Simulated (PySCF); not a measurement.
Gas-phase reaction: 2 (CH3)3SiF ⇌ 2 (CH3)2Si + CH2CF2 + 2 H2

Computed with PySCF and rigid-rotor harmonic-oscillator thermochemistry at 1 bar. † marks an energy on the PBE0/def2-TZVP geometry and frequencies. CCSD(T) freezes the core. All species are closed-shell singlets. B3LYP is the form with VWN-RPA correlation. No R ln 2 is added for the mirror-image form of (CH3)2Si. (CH3)2Si: computed as isolated molecules; such fragments, hydroxides, amides, oligomers or adducts are transient or little studied in the gas. CCSD(T) isn't extrapolated to the basis-set limit. The harmonic model lacks anharmonicity and excited electronic states, which grow with temperature; levels with a mode under 35 cm⁻¹ are left out. Internal rotation in (CH3)3SiF, (CH3)2Si is treated as a harmonic vibration of one conformer, which makes the entropy rough.

ΔH° and ΔS° at 298 K: B3LYP/def2-TZVP† 1016 kJ, 414 J/K; BLYP/def2-TZVP† 955 kJ, 414 J/K; CCSD(T)/def2-SVP† 996 kJ, 414 J/K.

Task: With the heat capacities included, give log10 K (1 bar) at 500, 800, 1200, 1600, 2000 K from B3LYP/def2-TZVP†, BLYP/def2-TZVP†, CCSD(T)/def2-SVP†.

Result: 
| T (K) | B3LYP/def2-TZVP† | BLYP/def2-TZVP† | CCSD(T)/def2-SVP† |
|---|---|---|---|
| 500 | -84.4 | -78.0 | -82.3 |
| 800 | -44.5 | -40.5 | -43.2 |
| 1200 | -22.4 | -19.8 | -21.5 |
| 1600 | -11.5 | -9.5 | -10.8 |
| 2000 | -5.0 | -3.4 | -4.5 |
